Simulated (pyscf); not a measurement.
A first-order saddle from PySCF, ωB97X-D3(BJ)/def2-SVP:

```xyz
18

Si    -2.0196     0.7924    -0.0770
N     -0.4388    -0.0722    -0.2506
Si    -0.2174    -1.1260    -1.7022
H     -3.0792    -0.1279    -0.5663
H     -2.1702     1.1072     1.3630
H     -1.9491     2.0135    -0.9178
H     -0.2192    -0.5655     0.7106
H     -0.6579    -0.3609    -2.8960
H      1.2234    -1.4699    -1.7725
H     -1.0657    -2.3284    -1.5079
Si     1.0253     1.0668     0.0982
Si     0.9382    -0.4928     2.5809
H      2.3693     0.4489     0.1803
H      0.6690     2.1767     1.0133
H      0.9929     1.6839    -1.2852
H     -0.0810    -0.6751     3.6853
H      1.8919     0.5332     3.1530
H      1.7468    -1.7718     2.6250
```

Surface: singlet, charge 0. Lowest wavenumbers (cm⁻¹): 366i, 39, 73, 101, 127.

Name the species on either side of this saddle.

H₃Si–NH–SiH₃ (SMILES [SiH3]N[SiH3]) + H₃Si–SiH₃ (SMILES [SiH3][SiH3]) <-> H₃Si–N(SiH₃)–SiH₃ (SMILES [SiH3]N([SiH3])[SiH3]) + SiH₄ (SMILES [SiH4]), a four-centre exchange read from left to right: H–N, Si–Si broken and N–Si, H–Si formed. At ωB97M-D3(BJ)/def2-TZVP it lies +1.82 eV from the left side and +2.45 eV from the right (each side as separated species at their lowest minima found). On the reactant side the descent ends in a complex, 0.21 eV under the separated species and 2.01 eV under the saddle at ωB97X-D3(BJ)/def2-TZVP. At the saddle there is also a short Si–Si contact that neither side keeps. One saddle was located; it need not be the lowest between these sides.
